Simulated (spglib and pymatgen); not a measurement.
Simulated powder pattern, Cu Kα1, λ = 1.54056 Å (kinematic, ideal powder, no thermal factors, no anomalous dispersion; the 14 strongest lines at most, above 1 %, up to 2θ = 90°):

| 2θ (°) | I/Imax (%) |
|---|---|
| 16.36 | 14 |
| 26.87 | 100 |
| 31.62 | 7.2 |
| 33.07 | 10 |
| 38.37 | 37 |
| 47.47 | 42 |
| 50.54 | 3.3 |
| 55.39 | 24 |
| 58.16 | 3.2 |
| 62.61 | 18 |
| 69.39 | 7.6 |
| 75.87 | 21 |
| 82.18 | 3.5 |
| 88.39 | 11 |

Problem. Pick the candidate that matches the pattern.
A) Cs2KPrF6, Fm-3m (No. 225), a = b = c = 9.8213 Å, α = β = γ = 90.00°
B) Cs2KMn3F12, C2/c (No. 15), a = 13.4278 Å, b = 7.7482 Å, c = 12.9644 Å, α = γ = 90.00°, β = 108.86°
C) Cs2KCeF6, Fm-3m (No. 225), a = b = c = 9.3760 Å, α = β = γ = 90.00°
D) Cs2LiCeF6, Fm-3m (No. 225), a = b = c = 9.1059 Å, α = β = γ = 90.00°

Solution. C, Cs2KCeF6, Fm-3m (No. 225), a = b = c = 9.3760 Å, α = β = γ = 90.00°

Other candidates: Cs2KMn3F12, DFT-relaxed, Materials Project mp-572298; Cs2LiCeF6, DFT-relaxed, Materials Project mp-1110975; Cs2KPrF6, DFT-relaxed, Materials Project mp-1111021.

The structure is the DFT-relaxed one (GGA, GGA+U or r2SCAN) of Materials Project entry mp-1110986. (spglib and pymatgen; tolerance 0.01 Å.)
